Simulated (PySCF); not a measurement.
Gas-phase reaction: 2 GeO₂ + 2 CO → Ge₂O₂ + 2 CO₂

Method: PySCF energies plus ideal-gas RRHO corrections (1 bar). † marks an energy on the PBE0/def2-TZVP geometry and frequencies; other levels use their own. MP2 and CCSD(T) freeze the core. 6-31G* has spherical d functions here. All species are closed-shell singlets. B3LYP is the form with VWN-RPA correlation. Ge: all electrons, no relativistic terms. GeO₂, Ge₂O₂: computed as isolated molecules; such fragments, hydroxides, amides, oligomers or adducts are transient or little studied in the gas. MP2 isn't extrapolated to the basis-set limit; its ΔH°(298 K) is -673.4 kJ in def2-SVP and -635.8 kJ in def2-TZVPP. CCSD(T) isn't extrapolated to the basis-set limit; its ΔH°(298 K) is -687.7 kJ in def2-SVP and -652.6 kJ in def2-TZVPP. The harmonic model lacks anharmonicity and excited electronic states, which grow with temperature; levels with a mode under 35 cm⁻¹ are left out. Warning, large T1 diagnostic: GeO₂ (CCSD(T)/def2-SVP†).

ΔH° and ΔS° at 298 K: B3LYP/6-31G* -780 kJ, -161 J/K; CCSD(T)/def2-SVP† -688 kJ, -159 J/K; MP2/def2-TZVPP† -636 kJ, -159 J/K; PBE0/def2-QZVP† -760 kJ, -159 J/K; r2SCAN/def2-TZVP† -734 kJ, -159 J/K.

Question: With the heat capacities included, give log10 K (1 bar) at 500, 600, 1600, 1800, 2500 K from B3LYP/6-31G*, CCSD(T)/def2-SVP†, MP2/def2-TZVPP†, PBE0/def2-QZVP†, r2SCAN/def2-TZVP†.

Answer: 
```json
[
 {"T (K)": "500", "B3LYP/6-31G*": "73.0", "CCSD(T)/def2-SVP†": "63.5", "MP2/def2-TZVPP†": "58.0", "PBE0/def2-QZVP†": "71.0", "r2SCAN/def2-TZVP†": "68.3"},
 {"T (K)": "600", "B3LYP/6-31G*": "59.4", "CCSD(T)/def2-SVP†": "51.4", "MP2/def2-TZVPP†": "46.9", "PBE0/def2-QZVP†": "57.7", "r2SCAN/def2-TZVP†": "55.5"},
 {"T (K)": "1600", "B3LYP/6-31G*": "16.9", "CCSD(T)/def2-SVP†": "14.0", "MP2/def2-TZVPP†": "12.3", "PBE0/def2-QZVP†": "16.3", "r2SCAN/def2-TZVP†": "15.5"},
 {"T (K)": "1800", "B3LYP/6-31G*": "14.1", "CCSD(T)/def2-SVP†": "11.5", "MP2/def2-TZVPP†": "10.0", "PBE0/def2-QZVP†": "13.6", "r2SCAN/def2-TZVP†": "12.8"},
 {"T (K)": "2500", "B3LYP/6-31G*": "7.8", "CCSD(T)/def2-SVP†": "5.9", "MP2/def2-TZVPP†": "4.8", "PBE0/def2-QZVP†": "7.4", "r2SCAN/def2-TZVP†": "6.9"}
]
```
